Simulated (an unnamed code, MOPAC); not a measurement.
Molecule: BNH, net charge 0, doublet state. SMILES: [B]=N
Structure (B3LYP-D3(BJ)/def2-TZVP (unnamed code) minimum search):
```xyz
3

B      0.0000     0.0000    -0.8356
N      0.0000     0.0000     0.3981
H      0.0000     0.0000     1.3912
```
Charge 0, spin multiplicity 2.

Wanted: vertical ionisation energy to the triplet, in eV. Conventions: each state is the SCF solution reached for its charge and spin; non-relativistic; no spin-orbit coupling; no dispersion term unless named; valence correlation only; six Cartesian d functions in 6-31G* and its kin unless marked 5d; UHF or UKS for open shells. CBS marks a two-point X^-3 extrapolation of the correlation energy; Hartree-Fock from the larger set. First-principles rows: single points at B3LYP-D3(BJ) geometries (unnamed code). Semi-empirical rows: differences of heats of formation at the shared geometry for vertical values.

| species | coefficient | E at PBE/6-31G* (unnamed code), Eh | E at wB97X-V/def2-TZVPD (unnamed code), Eh | heat of formation at PM6 (MOPAC), kcal/mol |
|---|---|---|---|---|
| charge 1, triplet | +1 | -79.58141 | -79.69297 | 307.35 |
| charge 0, doublet | -1 | -80.00218 | -80.11617 | 63.80 |

Coupled cluster (unnamed code) is a level with limits of its own, used here on species with T1 under 0.025 (0.045 for open shells) and stable references: CCSD(T)/CBS(aug-cc-pVTZ,aug-cc-pVQZ). Value to compare with, CCSD(T)/CBS(aug-cc-pVTZ,aug-cc-pVQZ) (unnamed code): 11.73 eV. 1 Eh = 27.2114 eV and 1 eV = 23.0605 kcal/mol.

Task: Compute it at each level from the table, and compare with CCSD(T)/CBS(aug-cc-pVTZ,aug-cc-pVQZ) (unnamed code).

Result: 
- PBE/6-31G*: the sum of coefficient times E is 0.42077 Eh, or 11.450 eV. Result: 11.45 eV. Its difference against CCSD(T)/CBS(aug-cc-pVTZ,aug-cc-pVQZ) (unnamed code) is -0.28 eV.
- wB97X-V/def2-TZVPD: the sum of coefficient times E is 0.42320 Eh, or 11.516 eV. Result: 11.52 eV. Its difference against CCSD(T)/CBS(aug-cc-pVTZ,aug-cc-pVQZ) (unnamed code) is -0.21 eV.
- PM6: the sum of coefficient times heat of formation is 243.55 kcal/mol, or 10.56 eV. Its difference against CCSD(T)/CBS(aug-cc-pVTZ,aug-cc-pVQZ) (unnamed code) is -1.17 eV.
